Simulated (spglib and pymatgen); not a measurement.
**CeCu₅Au structure problem**

The cell below is in an arbitrary setting: basis, origin, orientation and order of atoms are not standard.

```
CeCu5Au
1.0
   -7.97608     6.85440     7.94059
    6.93300    -5.70163     3.44345
    4.00966     1.87589     2.40829
Au Ce Cu
4 4 20
Direct
  0.34653   0.25393   0.19966
  0.62081   0.24657   0.70702
  0.84653   0.97229   0.98130
  0.12081   0.52821   0.92538
  0.04829   0.07424   0.37935
  0.41905   0.94500   0.50859
  0.54829   0.55550   0.39809
  0.91905   0.42626   0.52733
  0.49918   0.67698   0.77661
  0.79688   0.63076   0.07273
  0.09182   0.30379   0.64980
  0.29688   0.49616   0.70733
  0.29688   0.49616   0.20753
  0.59182   0.41301   0.04058
  0.46816   0.82352   0.13007
  0.72945   0.81268   0.64091
  0.17046   0.86974   0.33375
  0.96816   0.64596   0.80763
  0.17046   0.86974   0.83395
  0.79688   0.63076   0.57293
  0.67046   0.00434   0.19935
  0.23789   0.68782   0.26577
  0.87552   0.19671   0.25688
  0.67046   0.00434   0.69915
  0.99918   0.85454   0.09905
  0.37552   0.08749   0.86610
  0.73789   0.32112   0.13247
  0.22945   0.17938   0.77421
```

**Question.** Reduce this cell to its standard setting and name the space group.

**Answer.** Orthorhombic, point group mmm, Pearson symbol oP28; the primitive cell holds 28 atoms. Sites, in one of the equivalent choices of origin:

Space group Pnma (No. 62); a = 8.1876 Å, b = 5.0395 Å, c = 10.3256 Å, α = β = γ = 90.00°

```json
[
 {"atom": "Ce", "site": "4c", "symmetry": ".m.", "x": "0.2594", "y": "0.2500", "z": "0.4354"},
 {"atom": "Cu", "site": "8d", "symmetry": "1", "x": "0.0673", "y": "0.0001", "z": "0.6868"},
 {"atom": "Cu", "site": "4c", "symmetry": ".m.", "x": "0.0546", "y": "0.2500", "z": "0.8919"},
 {"atom": "Cu", "site": "4c", "symmetry": ".m.", "x": "0.1834", "y": "0.7500", "z": "0.2542"},
 {"atom": "Cu", "site": "4c", "symmetry": ".m.", "x": "0.0888", "y": "0.7500", "z": "0.4845"},
 {"atom": "Au", "site": "4c", "symmetry": ".m.", "x": "0.1408", "y": "0.2500", "z": "0.1371"}
]
```

Structure: Materials Project mp-12562, relaxed with DFT. Analysis: spglib and pymatgen, 0.01 Å.
